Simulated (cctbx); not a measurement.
**Diagnosing a refinement**

Cell a = 8.1270 Å, b = 8.1270 Å, c = 20.1610 Å, α = 90.00°, β = 90.00°, γ = 120.00°; space group R3m (no. 160). The compound is TlSb3Pb4S4O9.

The data are simulated with cctbx, not measured: Mo Kα, λ = 0.71073 Å, to d = 0.6 Å, 80 % of the full sphere, strongest reflection 40000 counts, noise from counting, a 6 % proportional error and a noise floor of 15 counts (s.d.); no absorption.

An anisotropic refinement with weights 1/σ² prints:

```text
Rint 0.050, 1444 unique reflections to 0.60 A
cycle     R1     wR2    GooF  max shift (A)
   1  0.0359  0.1076   1.637   0.03364
   7  0.0344  0.1019   1.550   0.00030
final R1 0.0344 wR2 0.1019 GooF 1.550  parameters 39  data/parameter 37.0
atom        x        y        z      Ueq    occ   su(xyz)  su(Uiso or U11)
Pb1    0.83543  0.16457  0.16485   0.0137  1.000  0.00006  0.0002
Pb2    0.00000  0.00000  0.00331   0.0152  1.000  0.00008  0.0002
Tl1    0.33333  0.66667  0.16609   0.0127  1.000  0.00006  0.0002
Sb1    0.16757  0.83243  0.33084   0.0180  1.000  0.00010  0.0003
S1     0.66667  0.33333  0.20760   0.0240  1.000  0.00034  0.0018
S2     0.86621  0.13379  0.30943   0.0270  1.000  0.00029  0.0012
O1     0.19970  0.80030  0.22784   0.0285  1.000  0.00094  0.0047
O2     0.46974  0.53026  0.10543   0.0423  1.000  0.00119  0.0045
difference map: max 7.31 min -2.06 rms 0.48
Q1    0.0629  0.5315  0.3589    9    7.53  2.22 A from Sb1
Q2    0.0000  0.0000  0.7622    3    2.96  2.26 A from S1
Q3    0.0118  0.4676  0.6331   18    2.47  0.66 A from S2
Q4    0.0563  0.5282  0.2871    9    2.24  2.26 A from O1
Q5    0.2087  0.4174  0.9657    9    1.91  0.25 A from S2
Q6    0.0000  0.0000  0.8682    3    1.74  0.12 A from S1
```

**Question.** Can this result stand? If not, what is the likely fault?

Mend it. The fault: an atom left out, O at (0.8005, 0.1995, 0.0265). Against the right model at the same level, R1 goes from 0.0237 to 0.0344 and GooF from 0.89 to 1.55 and the top difference peak, 7.5 e/Å³, lies 2.22 Å from Sb1. Q1 is the missing atom. With scattering power missing, scale and phases suffer, so peaks may also grow on the heavy atoms.

The compound is TlSb3Pb4S4O9. The right model at the same level gives:

```text
Rint 0.050, 1444 unique reflections to 0.60 A
cycle     R1     wR2    GooF  max shift (A)
   1  0.0238  0.0588   0.897   0.00389
   3  0.0237  0.0584   0.890   0.00018
final R1 0.0237 wR2 0.0584 GooF 0.890  parameters 45  data/parameter 32.1
atom        x        y        z      Ueq    occ   su(xyz)  su(Uiso or U11)
Pb1    0.83566  0.16434  0.16470   0.0136  1.000  0.00003  0.0001
Pb2    0.00000  0.00000  0.00360   0.0165  1.000  0.00006  0.0002
Tl1    0.33333  0.66667  0.16606   0.0133  1.000  0.00004  0.0001
Sb1    0.16752  0.83248  0.33065   0.0172  1.000  0.00006  0.0002
S1     0.66667  0.33333  0.20729   0.0226  1.000  0.00021  0.0010
S2     0.86613  0.13387  0.30840   0.0304  1.000  0.00020  0.0008
O1     0.20053  0.79947  0.22694   0.0283  1.000  0.00052  0.0025
O2     0.80102  0.19898  0.02647   0.0306  1.000  0.00054  0.0025
O3     0.46787  0.53213  0.10740   0.0373  1.000  0.00062  0.0030
Flack x: 0.009(8)
Hooft y: 0.015(10)  Bijvoet pairs: 715
difference map: max 1.29 min -1.37 rms 0.32
Q1    0.0808  0.5404  0.7898    9    1.41  2.26 A from Pb1
Q2    0.0634  0.1268  0.8867    9    1.35  0.93 A from S1
Q3    0.0265  0.5132  0.6630    9    1.33  0.78 A from S2
Q4    0.2200  0.4400  0.2554    9    1.31  0.63 A from O1
Q5    0.0000  0.0000  0.1281    3    1.31  2.43 A from Pb1
Q6    0.1828  0.3656  0.4921    9    1.29  1.24 A from O3
```

Isotropic U is held between 0.0001 and 1 Å² by the program, and listed peak heights are interpolated, so they can pass the grid's maximum.

The model is made up (kin elements in a known structure type, no relaxation), so it says nothing on whether the phase exists.

Measured cost of the runs behind these results (cctbx, TlSb3Pb4S4O9), all on 1 thread of Arm Neoverse V2, shared host:

| run | wall time |
| --- | --- |
| refinement | 0.52 s |
| refinement (altered settings) | 0.65 s |

[Middle refinement cycles are left out of these outputs.]

[Logs are printed without paths, hosts, clocks, repeated set-up lines and the standing remarks that a program may print on its own settings, such as how far it seeks lower states.]
